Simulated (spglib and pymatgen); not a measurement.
Space group Pnma (No. 62); a = 7.6153 Å, b = 4.5661 Å, c = 8.4872 Å, α = 90.00°, β = 90.00°, γ = 90.00°

| atom | site | symmetry | x | y | z |
|---|---|---|---|---|---|
| Sr | 4c | .m. | 0.0299 | 0.2500 | 0.6784 |
| In | 4c | .m. | 0.1464 | 0.2500 | 0.0657 |
| Pt | 4c | .m. | 0.2786 | 0.2500 | 0.3789 |

What layers does a cut along (100) meet, and what is the surface unit cell?

Surface mesh 4.566 Å × 8.487 Å, angle 90.0°, area 38.75 Å². The stacking repeats (up to a lateral shift) every 7.615 Å. Layers (atoms within 0.1 Å grouped), per mesh:

| layer | height (Å) | atoms | gap to next (Å) |
|---|---|---|---|
| 1 | 0.00 | In | 0.57 |
| 2 | 0.57 | Pt | 0.44 |
| 3 | 1.01 | Pt | 0.57 |
| 4 | 1.58 | In | 0.89 |
| 5 | 2.47 | Sr | 0.45 |
| 6 | 2.92 | Sr | 0.89 |
| 7 | 3.81 | In | 0.57 |
| 8 | 4.38 | Pt | 0.44 |
| 9 | 4.81 | Pt | 0.57 |
| 10 | 5.39 | In | 0.89 |
| 11 | 6.27 | Sr | 0.45 |
| 12 | 6.73 | Sr | 0.89 |

Coordinates from mp-22284 of the Materials Project (computed, not measured). Worked out with spglib and pymatgen to 0.01 Å.
